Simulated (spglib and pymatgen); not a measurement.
```cif
data_Ag2Ge2La6S14
_chemical_formula_sum 'La6 Ag2 Ge2 S14'
_space_group_name_H-M_alt 'P63'
_space_group_IT_number 173
_space_group_name_Hall 'P 6c'
_cell_length_a 10.52249
_cell_length_b 10.52249
_cell_length_c 5.89844
_cell_angle_alpha 90.000
_cell_angle_beta 90.000
_cell_angle_gamma 120.000
loop_
_atom_site_label
_atom_site_type_symbol
_atom_site_symmetry_multiplicity
_atom_site_Wyckoff_symbol
_atom_site_fract_x
_atom_site_fract_y
_atom_site_fract_z
_atom_site_occupancy
La1 La 6 c 0.12443 0.35904 0.45667 1
Ag1 Ag 2 a 0.00000 0.00000 0.39862 1
Ge1 Ge 2 b 0.33333 0.66667 0.04077 1
S1 S 2 b 0.66667 0.33333 0.16612 1
S2 S 6 c 0.26555 0.17436 0.44271 1
S3 S 6 c 0.10937 0.58745 0.19128 1
```

**Question.** State what symmetry allows for the dielectric, piezoelectric and elastic tensors.

**Answer.** 
| Property | Value |
|---|---|
| Point group | 6 |
| Centre of inversion | no |
| Chiral (Sohncke) group | yes |
| Spontaneous polarisation | allowed, components z |
| Dielectric tensor | 2 independent; non-zero ε11, ε22, ε33 |
| Piezoelectric tensor | 4 independent; non-zero d14, d15, d24, d25, d31, d32, d33 |
| Elastic tensor | 5 independent; non-zero C11, C12, C13, C22, C23, C33, C44, C55, C66 |

(Cartesian frame: a along x, b in the xy plane; Voigt indices.)

Coordinates from mp-617632 of the Materials Project (computed, not measured). Worked out with spglib and pymatgen to 0.01 Å.
